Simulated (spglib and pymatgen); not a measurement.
A powder of YLu$_{3}$ is hexagonal.

Simulated powder pattern, Cu Kα, λ = 1.54184 Å (kinematic, ideal powder, no thermal factors, no anomalous dispersion; the 18 strongest lines at most, above 1 %, up to 2θ = 90°):

| 2θ (°) | I/Imax (%) |
|---|---|
| 14.52 | 2.9 |
| 21.36 | 4.8 |
| 29.29 | 23 |
| 31.45 | 26 |
| 33.34 | 100 |
| 42.31 | 2.6 |
| 43.51 | 16 |
| 51.94 | 20 |
| 57.20 | 22 |
| 60.75 | 3.1 |
| 61.99 | 23 |
| 63.13 | 16 |
| 65.64 | 3.2 |
| 70.02 | 4.0 |
| 73.47 | 3.5 |
| 80.90 | 8.2 |
| 86.08 | 14 |
| 88.34 | 9.1 |

Question: Index the lines and give the lattice centring and cell parameters.

Answer: Centring P, a = b = 7.042 Å, c = 5.689 Å, α = β = 90.00°, γ = 120.00°. Lines: 14.52° (1 0 -1 0), 21.36° (1 0 -1 1), 29.29° (2 0 -2 0), 31.45° (0002), 33.34° (2 0 -2 1), 42.31° (2 1 -3 1), 43.51° (2 0 -2 2), 51.94° (2 2 -4 0), 57.20° (2 0 -2 3), 60.75° (4 0 -4 0), 61.99° (2 2 -4 2), 63.13° (4 0 -4 1), 65.64° (0004), 70.02° (4 0 -4 2), 73.47° (2 0 -2 4), 80.90° (4 0 -4 3), 86.08° (4 2 -6 1), 88.34° (2 2 -4 4). The structure behind the pattern has space group P6₃/mmc (No. 194); the lines alone need not fix it.

The structure is the DFT-relaxed one (GGA, GGA+U or r2SCAN) of Materials Project entry mp-865596. Worked out with spglib and pymatgen to 0.01 Å.
